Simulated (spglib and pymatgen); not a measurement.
```cif
data_B32Ir24Na8
_chemical_formula_sum 'Na8 B32 Ir24'
_space_group_name_H-M_alt 'Aem2'
_space_group_IT_number 39
_space_group_name_Hall 'A 2 -2b'
_cell_length_a 8.29235
_cell_length_b 9.94240
_cell_length_c 11.41741
_cell_angle_alpha 90.000
_cell_angle_beta 90.000
_cell_angle_gamma 90.000
loop_
_atom_site_label
_atom_site_type_symbol
_atom_site_symmetry_multiplicity
_atom_site_Wyckoff_symbol
_atom_site_fract_x
_atom_site_fract_y
_atom_site_fract_z
_atom_site_occupancy
Na1 Na 4 b 0.50000 0.50000 0.00330 1
Na2 Na 4 c 0.15110 0.25000 0.88800 1
B1 B 8 d 0.18930 0.15350 0.50230 1
B2 B 8 d 0.50010 0.16030 0.25260 1
B3 B 8 d 0.16320 0.07850 0.63690 1
B4 B 8 d 0.16330 0.07880 0.36720 1
Ir1 Ir 4 c 0.31270 0.25000 0.36190 1
Ir2 Ir 4 c 0.68730 0.25000 0.14270 1
Ir3 Ir 4 a 0.00000 0.00000 0.25230 1
Ir4 Ir 4 a 0.00000 0.00000 0.00250 1
Ir5 Ir 8 d 0.66490 0.00010 0.25220 1
```

Q: How many optical modes are there at Γ, of which symmetry, and which show in IR and Raman spectra?

A: Point group mm2, 32 atoms in the primitive cell, 96 modes. Γ = 24A1 + 21A2 + 27B1 + 24B2. Acoustic: A1 + B1 + B2. IR active: 23A1 + 26B1 + 23B2. Raman active: 23A1 + 21A2 + 26B1 + 23B2. Silent: none. (Labels as in phonopy's character tables, standard setting.)

Structure: Materials Project mp-1220841, relaxed with DFT. (spglib and pymatgen; tolerance 0.01 Å.)
